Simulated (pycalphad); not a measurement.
**Effect of Cu content in Y-Cu**

All values are pycalphad results on the COST 507 light-alloy database (1999) (1 atm), not direct measurements. These are 1990s assessments: newer ones move some temperatures and phases. Amounts are mole fractions of atoms.

```
alloy            liquidus (K)  first solid  solidus (K)     phases at 675 K
---------------  ------------  -----------  -----------  ------------------
Y-0.47Cu (at.%)          1788          bcc         1070  hcp 0.99, CUY 0.01
Y-1.88Cu (at.%)          1758          bcc         1070  hcp 0.96, CUY 0.04
Y-2.82Cu (at.%)          1744          hcp         1070  hcp 0.94, CUY 0.06
Y-5.64Cu (at.%)          1712          hcp         1070  hcp 0.89, CUY 0.11
Y-7.52Cu (at.%)          1693          hcp         1070  hcp 0.85, CUY 0.15
```

Database names, with the compositions (at.%) that they take in these runs: CUY: Y 50 Cu 50.
